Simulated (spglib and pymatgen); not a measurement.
```
CELL_PARAMETERS angstrom
     21.20235     0.00000     0.00000
      0.00000     4.00143     0.00000
      0.00000     0.00000     4.03531
ATOMIC_POSITIONS crystal
  Sm 0.11435 0.75000 0.23006
  Sm 0.88565 0.25000 0.76994
  Sm 0.38565 0.25000 0.73006
  Sm 0.61435 0.75000 0.26994
  Ag 0.25001 0.25000 0.22828
  Ag 0.74999 0.75000 0.77172
  Ag 0.24999 0.75000 0.72828
  Ag 0.75001 0.25000 0.27172
  As 0.15994 0.25000 0.72878
  As 0.84006 0.75000 0.27122
  As 0.34006 0.75000 0.22878
  As 0.65994 0.25000 0.77122
  As 0.00167 0.75000 0.70245
  As 0.99833 0.25000 0.29755
  As 0.49833 0.25000 0.20245
  As 0.50167 0.75000 0.79755
```

**Question.** Convert this structure to an XYZ file.

**Answer.** 
```xyz
16
Lattice="21.2023 0.0000 0.0000 0.0000 4.0014 0.0000 0.0000 0.0000 4.0353" Properties=species:S:1:pos:R:3 pbc="T T T"
Sm     2.4245     3.0011     0.9284
Sm    18.7779     1.0004     3.1069
Sm     8.1767     1.0004     2.9460
Sm    13.0257     3.0011     1.0893
Ag     5.3008     1.0004     0.9212
Ag    15.9016     3.0011     3.1141
Ag     5.3004     3.0011     2.9388
Ag    15.9020     1.0004     1.0965
As     3.3911     1.0004     2.9409
As    17.8112     3.0011     1.0945
As     7.2101     3.0011     0.9232
As    13.9923     1.0004     3.1121
As     0.0354     3.0011     2.8346
As    21.1669     1.0004     1.2007
As    10.5658     1.0004     0.8169
As    10.6366     3.0011     3.2184
```

The structure is the DFT-relaxed one (GGA, GGA+U or r2SCAN) of Materials Project entry mp-867175. Worked out with spglib and pymatgen to 0.01 Å.
